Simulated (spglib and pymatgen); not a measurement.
A powder of Tb₅(SiB₄)₂ is tetragonal.

Simulated powder pattern, Fe Kα, λ = 1.93735 Å (kinematic, ideal powder, no thermal factors, no anomalous dispersion; the 18 strongest lines at most, above 1 %, up to 2θ = 90°):

| 2θ (°) | I/Imax (%) |
|---|---|
| 25.80 | 15 |
| 27.50 | 22 |
| 31.00 | 13 |
| 34.01 | 21 |
| 34.77 | 68 |
| 35.35 | 23 |
| 41.77 | 16 |
| 41.91 | 87 |
| 44.41 | 22 |
| 44.88 | 100 |
| 49.99 | 34 |
| 56.76 | 17 |
| 66.86 | 27 |
| 67.12 | 16 |
| 68.30 | 13 |
| 73.73 | 30 |
| 75.85 | 24 |
| 78.98 | 13 |

What lattice and cell parameters give these lines?

Centring P, a = b = 7.250 Å, c = 8.152 Å, α = β = γ = 90.00°. Lines: 25.80° (111), 27.50° (002), 31.00° (200), 34.01° (201), 34.77° (210), 35.35° (112), 41.77° (003), 41.91° (202), 44.41° (220), 44.88° (212), 49.99° (310), 56.76° (004), 66.86° (410), 67.12° (313), 68.30° (214), 73.73° (412), 75.85° (332), 78.98° (314). The structure behind the pattern has space group P4/mbm (No. 127); the lines alone need not fix it.

The structure is the DFT-relaxed one (GGA, GGA+U or r2SCAN) of Materials Project entry mp-1208405. By spglib and pymatgen, symprec 0.01 Å.
